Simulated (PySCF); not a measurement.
Al(H)2(iPr) (C3H9Al), SMILES C[CH](C)[AlH2].

The structure is a stationary point at PBE0-D3(BJ)/def2-SVP.

Level of theory: PBE0-D3(BJ)/def2-SVP (PySCF 2.14.0).

Frequencies are harmonic and unscaled.

Problem. List the normal modes with their intensities. (The exact figures need the calculation; the answer reports its results.)

Solution. 
| mode | ν (cm⁻¹) | IR (km/mol) | Raman (Å⁴/amu) | depolarisation | moving atoms (share of kinetic energy) |
|---|---|---|---|---|---|
| 1 | 54 | 0.0 | 8.8 | 0.75 | H 95 % |
| 2 | 181 | 4.1 | 0.6 | 0.65 | H 66 %, C 25 %, Al 9 % |
| 3 | 182 | 0.8 | 0.4 | 0.75 | C 48 %, H 42 %, Al 10 % |
| 4 | 233 | 0.0 | 0.1 | 0.75 | H 97 % |
| 5 | 274 | 0.8 | 1.2 | 0.36 | H 68 %, C 21 %, Al 11 % |
| 6 | 341 | 3.0 | 0.5 | 0.60 | C 50 %, H 43 % |
| 7 | 515 | 74.4 | 7.5 | 0.75 | H 77 %, Al 15 %, C 8 % |
| 8 | 531 | 37.2 | 14.5 | 0.18 | H 38 %, C 36 %, Al 26 % |
| 9 | 620 | 181.3 | 11.6 | 0.48 | H 67 %, C 17 %, Al 16 % |
| 10 | 790 | 316.8 | 14.3 | 0.75 | H 93 % |
| 11 | 909 | 8.2 | 6.2 | 0.60 | C 56 %, H 43 % |
| 12 | 913 | 3.4 | 0.1 | 0.75 | H 88 %, C 12 % |
| 13 | 957 | 25.7 | 6.0 | 0.56 | H 85 %, C 14 % |
| 14 | 985 | 0.2 | 2.2 | 0.75 | H 76 %, C 24 % |
| 15 | 1122 | 8.8 | 3.3 | 0.75 | C 67 %, H 33 % |
| 16 | 1179 | 0.2 | 1.4 | 0.56 | H 51 %, C 49 % |
| 17 | 1226 | 1.9 | 17.5 | 0.23 | H 56 %, C 44 % |
| 18 | 1301 | 0.0 | 4.8 | 0.75 | H 72 %, C 28 % |
| 19 | 1384 | 0.8 | 5.6 | 0.75 | H 78 %, C 22 % |
| 20 | 1401 | 1.5 | 2.0 | 0.66 | H 80 %, C 20 % |
| 21 | 1454 | 0.3 | 28.5 | 0.75 | H 97 % |
| 22 | 1472 | 12.0 | 0.5 | 0.67 | H 96 % |
| 23 | 1473 | 8.1 | 3.2 | 0.75 | H 96 % |
| 24 | 1482 | 5.4 | 27.7 | 0.75 | H 97 % |
| 25 | 1909 | 154.3 | 248.1 | 0.07 | H 98 % |
| 26 | 1913 | 271.5 | 61.1 | 0.75 | H 95 % |
| 27 | 2971 | 24.9 | 104.4 | 0.39 | H 93 % |
| 28 | 3025 | 35.0 | 7.5 | 0.75 | H 97 % |
| 29 | 3025 | 49.8 | 308.7 | 0.02 | H 97 % |
| 30 | 3103 | 52.7 | 161.8 | 0.74 | H 91 %, C 9 % |
| 31 | 3105 | 0.7 | 17.8 | 0.75 | H 91 %, C 9 % |
| 32 | 3131 | 12.3 | 46.5 | 0.75 | H 91 %, C 9 % |
| 33 | 3131 | 27.9 | 79.5 | 0.71 | H 91 %, C 9 % |
